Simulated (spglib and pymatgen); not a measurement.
## Sm(Sb₃Os)₄ in Im-3

Space group Im-3 (No. 204); a = b = c = 9.3580 Å, α = β = γ = 90.00°

```
atom  site  symmetry       x       y       z
----  ----  --------  ------  ------  ------
Sm      2a      m-3.  0.0000  0.0000  0.0000
Sb     24g       m..  0.0000  0.3391  0.1563
Os      8c      .-3.  0.2500  0.2500  0.2500
```

Question: Generate every atomic position in the conventional cell.

Answer: 34 atoms, in fractional coordinates:

```csv
atom,x,y,z
Sm,0.0000,0.0000,0.0000
Sm,0.5000,0.5000,0.5000
Sb,0.0000,0.3391,0.1563
Sb,0.0000,0.3391,0.8437
Sb,0.0000,0.6609,0.1563
Sb,0.0000,0.6609,0.8437
Sb,0.1563,0.0000,0.3391
Sb,0.1563,0.0000,0.6609
Sb,0.1609,0.3437,0.5000
Sb,0.1609,0.6563,0.5000
Sb,0.3391,0.1563,0.0000
Sb,0.3391,0.8437,0.0000
Sb,0.3437,0.5000,0.1609
Sb,0.3437,0.5000,0.8391
Sb,0.5000,0.1609,0.3437
Sb,0.5000,0.1609,0.6563
Sb,0.5000,0.8391,0.3437
Sb,0.5000,0.8391,0.6563
Sb,0.6563,0.5000,0.1609
Sb,0.6563,0.5000,0.8391
Sb,0.6609,0.1563,0.0000
Sb,0.6609,0.8437,0.0000
Sb,0.8391,0.3437,0.5000
Sb,0.8391,0.6563,0.5000
Sb,0.8437,0.0000,0.3391
Sb,0.8437,0.0000,0.6609
Os,0.2500,0.2500,0.2500
Os,0.2500,0.2500,0.7500
Os,0.2500,0.7500,0.2500
Os,0.2500,0.7500,0.7500
Os,0.7500,0.2500,0.2500
Os,0.7500,0.2500,0.7500
Os,0.7500,0.7500,0.2500
Os,0.7500,0.7500,0.7500
```

Coordinates from mp-569082 of the Materials Project (computed, not measured). (spglib and pymatgen; tolerance 0.01 Å.)
